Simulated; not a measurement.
Output of an unnamed-code run (abridged):

```
WARN the atoms were moved onto the symmetric positions of the space group found under crystal.symmetry.tolerance 1.0e-5 (fractional …
Pseudopotentials: kind: paw
Pseudopotential: La, paw, valence charge 11
Pseudopotential: O, paw, valence charge 6
Crystal: 5 atoms, lattice volume = 86.535 Å³
Basis set: ecut = 420.4159175005146 eV, 1701 PW (Γ), exchange–correlation on 54×54×90 points (8 copies of the dense FFT grid, shifted against one another)
Bands: 25, of which v1, the nominal top of the filled ones, is band 20 counted from 1 (19 counted from 0)
Symmetry: 12 space group operations
Space group: P-3m1 (ITA 164), of the structure as read, at distance tolerance 4.4e-5 Å
k-points: 28 of 196
Initial density: superposition of atomic densities (chi_scale 0.1, normalization cell, long waves kept (reshape's long-wave potential 0.03 eV rms))
Initial wavefunctions: pseudopotential atomic-orbital guess
Eigensolver: davidson
Functional: x = pbe(κ = 0.804, μ = 0.2195149727645171), c = pbe(β = 0.06672455060314922)
SCF iter   1: F=—  HF=-14212.841747 eV  |F-HF|=—  |Δ(HF+E_count)|=         —  Δρ=6.39e-2  dr2=3.30e0  ethr=3.10e-3  ⟨swp⟩=4.5  Hψ=3035  notcnv=0
all-band conjugate gradients solve this SCF's bands
preconditioner: auto → Resta (q_TF=auto, 2.399 Å⁻¹)
SCF iter   2: F=—  HF=-14212.515356 eV  |F-HF|=—  |Δ(HF+E_count)|=   3.26e-1  Δρ=3.23e-2  dr2=1.13e0  ethr=3.10e-3  ⟨swp⟩=5.9  Hψ=1862  notcnv=0  defer=28
SCF iter   3: F=—  HF=-14212.407892 eV  |F-HF|=—  |Δ(HF+E_count)|=   1.07e-1  Δρ=1.60e-2  dr2=2.93e-1  ethr=2.81e-3  ⟨swp⟩=2.9  Hψ=1329  notcnv=0  defer=28
SCF iter   4: F=—  HF=-14212.431178 eV  |F-HF|=—  |Δ(HF+E_count)|=   2.33e-2  Δρ=5.65e-3  dr2=3.21e-2  ethr=7.31e-4  ⟨swp⟩=5.0  Hψ=1509  notcnv=0  defer=28
SCF iter   5: F=—  HF=-14212.435734 eV  |F-HF|=—  |Δ(HF+E_count)|=   4.56e-3  Δρ=3.72e-3  dr2=1.20e-2  ethr=8.02e-5  ⟨swp⟩=4.2  Hψ=1391  notcnv=0  defer=28
SCF iter   6: F=—  HF=-14212.436368 eV  |F-HF|=—  |Δ(HF+E_count)|=   6.34e-4  Δρ=1.10e-3  dr2=1.09e-3  ethr=3.00e-5  ⟨swp⟩=2.0  Hψ=966  notcnv=0  defer=28
SCF iter   7: F=—  HF=-14212.438114 eV  |F-HF|=—  |Δ(HF+E_count)|=   1.75e-3  Δρ=2.39e-4  dr2=6.57e-5  ethr=2.72e-6  ⟨swp⟩=2.2  Hψ=1334  notcnv=0  defer=28
SCF iter   8: F=—  HF=-14212.438218 eV  |F-HF|=—  |Δ(HF+E_count)|=   1.05e-4  Δρ=4.88e-5  dr2=2.89e-6  ethr=1.64e-7  ⟨swp⟩=2.0  Hψ=1193  notcnv=0  defer=28
SCF iter   9: F=—  HF=-14212.438222 eV  |F-HF|=—  |Δ(HF+E_count)|=   3.39e-6  Δρ=1.68e-5  dr2=2.84e-7  ethr=7.23e-9  ⟨swp⟩=2.0  Hψ=1163  notcnv=0  defer=28
SCF iter  10: F=-14212.438222 eV  HF=-14212.438222 eV  |F-HF|=4.69e-9  |Δ(HF+E_count)|=   4.71e-8  Δρ=2.56e-6  dr2=7.48e-9  ethr=2.50e-10  ⟨swp⟩=18.3  Hψ=4840  notcnv=0
SCF 1 converged in 10 iterations: F = -14212.438222 eV  dr2 = 7.48e-9
SCF converged after 10 iterations
Free energy (F): -14212.438222 eV
Harris-Foulkes:  -14212.438222 eV  (|F-HF|=4.69e-9)
Internal energy: -14212.438222 eV  (E = F + TS)
E sigma→0 (E₀):  -14212.438222 eV
Fermi energy:    10.803762 eV
--- Per-component energies (eV) ---
  E_band       = -39.642006
  E_kinetic    = 874.986250
  E_local      = -1557.455932  (includes V_loc(G=0)·N_el)
  E_nonlocal   = 331.186836
  E_hartree    = 576.635477
  E_xc         = -502.463065
  E_vxc        = -566.436221  (∫ρ·V_xc dr)
  E_paw        = -11320.572210  (= ΣΔE_a)
  E_vpaw       = -275.197241  (= ΣTr[D̂ρ^β])
  E_aug_tail   = 0.002258  (compensation charges beyond the density's cutoff)
  E_ewald      = -2614.757835
  E_smearing   = -0.000000  (= −TS)
  E_closure    = 0.000000  (closes the sum)
  Σ components = -14212.438222   (vs F -14212.438222, Δ=0.00e0)
--- Forces (eV/Å), atoms counted from 1 ---
  atom   1  La     0.00000000     0.00000000    -0.37563979
  atom   2  La    -0.00000000    -0.00000000     0.37563979
  atom   3  O     -0.00000000     0.00000000    -0.06680205
  atom   4  O      0.00000000     0.00000000     0.06680205
  atom   5  O     -0.00000000    -0.00000000    -0.00000000
  max |Σ_I F_I| component: 1.16e-17 eV/Å
--- Stress (GPa, compression-positive) ---
       -5.600167      -0.000000      -0.000000
       -0.000000      -5.600167      -0.000000
        0.000000      -0.000000      -3.717131
  P = ⅓ Tr σ = -4.9725 GPa (-49.725 kbar)
  The stress holds the Pulay correction. Without it, at fixed plane waves, as pw.x and ABINIT print it: P = -5.2101 GPa
--- Band table (eV; the first three rows and the last of 28) ---
  k-point 0: bands = ["-21.1107", "-20.9240", "-7.8123", "-6.6323", "-6.2425", "-4.5787", "-4.5787", "-4.3861", "-4.3861", "-4.3233", "-3.5674", "6.7320", "6.7320", "6.8628", "6.8628", "6.9566", "7.3674", "8.5804", "8.5804", "8.8441", "13.0197", [...]
  k-point 1: bands = ["-21.0843", "-20.9518", "-7.7409", "-6.6379", "-6.3824", "-4.5533", "-4.5533", "-4.4122", "-4.4122", "-4.2056", "-3.5856", "6.5100", "6.5100", "6.6346", "7.0792", "7.0792", "7.7049", "8.5574", "8.6118", "8.6118", "13.1550", [...]
  k-point 2: bands = ["-21.0274", "-21.0101", "-7.6542", "-6.6854", "-6.4852", "-4.5093", "-4.5093", "-4.4570", "-4.4570", "-4.0921", "-3.6100", "6.3991", "6.3991", "6.4609", "7.1807", "7.1807", "7.9753", "8.2067", "8.6492", "8.6492", "13.3410", [...]
  k-point 27: bands = ["-20.9112", "-20.9071", "-8.1642", "-8.0760", "-6.6094", "-5.0148", "-4.6550", "-4.5982", "-4.1803", "-3.1995", "-3.1639", "6.6031", "6.8493", "7.2908", "7.5333", "7.7399", "8.3248", "8.5044", "8.5496", "8.8308", "13.1105", [...]
```

The structure:

```
CELL_PARAMETERS angstrom
      4.00547     0.00000     0.00000
     -2.00273     3.46883     0.00000
      0.00000     0.00000     6.22808
ATOMIC_POSITIONS crystal
  La 0.66667 0.33333 0.75376
  La 0.33333 0.66667 0.24624
  O  0.66667 0.33333 0.35411
  O  0.33333 0.66667 0.64589
  O  0.00000 0.00000 0.00000
```

What input produced this log?

Other spellings and defaults could give the same log, and not every line can be read from it. The input that was run (DFT, PBE, plane waves, PAW files):

Input for the unnamed code:
```yaml
crystal:
  lattice:
    - [4.005465, 0.000000, 0.000000]
    - [-2.002732, 3.468834, 0.000000]
    - [0.000000, 0.000000, 6.228077]
  atoms:
    - { symbol: La, position: [0.666667, 0.333333, 0.753760] }
    - { symbol: La, position: [0.333333, 0.666667, 0.246240] }
    - { symbol: O, position: [0.666667, 0.333333, 0.354110] }
    - { symbol: O, position: [0.333333, 0.666667, 0.645890] }
    - { symbol: O, position: [0.000000, 0.000000, 0.000000] }
basis:
  ecutwfc: 30.9 Ry
kpoints:
  mp_grid:
    grid: [7, 7, 4]
hamiltonian:
  xc: pbe
  pseudopotentials:
    paw: { folder: ./paw }
    kind: paw
scf:
  occupations:
    method: fermi_dirac
    width: 0.0037 Ry
output:
  forces: true
  eigenvalues: true
  stress: true
```

The starting cell comes from a database of computed structures (which also holds hypothetical and non-ambient phases and stackings), without a prior relaxation at this level. Its lattice was rescaled by a random factor within 2.5 % of one. With a pressure of about -5 GPa the cell is away from its equilibrium volume at this level. The unnamed code's pressure includes its estimate of the finite-basis (Pulay) stress.

The unnamed code is an electronic-structure program.
